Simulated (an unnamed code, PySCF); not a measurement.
Gas-phase reaction (SMILES): C[O][Ge]([Br])([Br])[Br] + 5 [H][H] (H2) -> 3 Br (HBr) + C (CH4) + [GeH4] (GeH4) + O (H2O); energy of full hydrogenation.

Each molecule is optimised on its own at B3LYP-D3(BJ)/def2-TZVP (unnamed code), one conformer each, not searched for the lowest. Correlated levels leave the core frozen unless marked. No spin-orbit coupling. The frozen core is the preceding noble-gas configuration, with the filled d and f shells of earlier blocks. Non-relativistic. CBS marks a two-point X^-3 extrapolation of the correlation energy; Hartree-Fock from the larger set. Thermal terms are rigid-rotor harmonic-oscillator values from B3LYP-D3(BJ) frequencies (unnamed code or PySCF) at 298.15 K and 1 atm. 1 Eh = 627.5095 kcal/mol.

| species | E, CCSD(T)/CBS(cc-pVTZ,cc-pVQZ) (unnamed code) (Eh) | E, B3LYP-D3(BJ)/def2-TZVPD (unnamed code + dftd3) (Eh) | H - E (Eh) |
|---|---|---|---|
| C[O][Ge]([Br])([Br])[Br] | -9908.75079 | -9914.95703 | 0.05567 |
| [H][H] (H2) | -1.17450 | -1.17983 | 0.01336 |
| Br (HBr) | -2573.28320 | -2574.79060 | 0.00927 |
| C (CH4) | -40.45816 | -40.53958 | 0.04840 |
| [GeH4] (GeH4) | -2077.90558 | -2079.44528 | 0.03354 |
| O (H2O) | -76.37426 | -76.46738 | 0.02495 |

Work out ΔE and ΔH at 298.15 K at the first level, then ΔH at the second.


1. ΔE = [3×(-2573.28320) + (-40.45816) + (-2077.90558) + (-76.37426)] - [(-9908.75079) + 5×(-1.17450)] = 0.03569 Eh = 22.4 kcal/mol at CCSD(T)/CBS(cc-pVTZ,cc-pVQZ).
2. The terms H - E add up to 0.01223 Eh, so ΔH = (0.03569 + (0.01223))×627.5095 = 30.1 kcal/mol.
3. At B3LYP-D3(BJ)/def2-TZVPD the same steps give ΔE = 20.2 and ΔH = 27.8 kcal/mol, a shift of -2.3 from the first level.
4. These values are not checked against measurement here, since the tables used lack a sound gas-phase enthalpy of formation for at least one species.
